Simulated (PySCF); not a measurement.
Gas-phase reaction: 2 SiI₄ + 2 SiN ⇌ 4 SiI₂ + N₂

Method: PySCF energies (xtb for GFN2) plus ideal-gas RRHO corrections (1 bar). † marks an energy on the PBE0/def2-TZVP geometry and frequencies; other levels use their own. Open shells (unrestricted): SiN (multiplicity 2); the rest are closed-shell singlets. GFN2 has no spin-polarisation term. B3LYP is the form with VWN-RPA correlation. I: scalar-relativistic def2 core potential, no spin-orbit coupling. The harmonic model lacks anharmonicity and excited electronic states, which grow with temperature; levels with a mode under 35 cm⁻¹ are left out. Soft modes under 120 cm⁻¹ make the harmonic entropy rough for SiI₄, SiI₂.

```tsv
level	ΔE electronic, kJ	ΔH°(298 K), kJ	ΔS°(298 K), J/K	ΔG°(1600 K), kJ
B3LYP/def2-TZVP†	-424	-427	216	-747
BLYP/def2-TZVP†	-436	-439	216	-759
GFN2-xTB	-129	-137	208	-448
M06-2X/def2-TZVP†	-413	-417	216	-737
PBE0/def2-QZVP†	-380	-384	216	-704
PBE0/def2-SVP†	-421	-425	216	-744
PBE0/def2-TZVP	-385	-389	216	-709
r2SCAN/def2-TZVP†	-332	-336	216	-655
LDA/def2-TZVP†	-355	-359	216	-679
ωB97M-V/def2-TZVP†	-383	-387	216	-706
ωB97X-V/def2-TZVP†	-344	-348	216	-668
```
ΔH° is lowest at BLYP/def2-TZVP† and highest at GFN2-xTB. No reference value is set beside these.
